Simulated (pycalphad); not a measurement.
CALPHAD calculation (pycalphad, COST 507 light-alloy database (1999)), 1 atm. The data set is of 1999 and partly superseded. Amounts are mole fractions of atoms. Kinetics are ignored, which matters at the lower temperatures.

Problem. Give the equilibrium state of Ti-6.42Fe (at.%) at 1775 K.

Solution. 
```
T = 1775.00 K, P = 101325 Pa, N = 1 mol of atoms
G = -110812 J/mol, H = 54142 J/mol, S = 92.93 J/(mol K)  (SER reference)
chemical potentials (J/mol): Ti -106003, Fe -180902
phase             fraction      x(Ti)      x(Fe)
LIQUID              0.5647     0.9118     0.0882
BCC_A2              0.4353     0.9669     0.0331
```

Problem. Give the equilibrium state of Ti-6.42Fe (at.%) at 875 K.

Solution. BCC_A2, fraction 0.568, with 11.3 Fe at.%; HCP_A3, fraction 0.432, with 0.07 Fe at.%.

BCC_A2 is bcc; HCP_A3 is hcp.
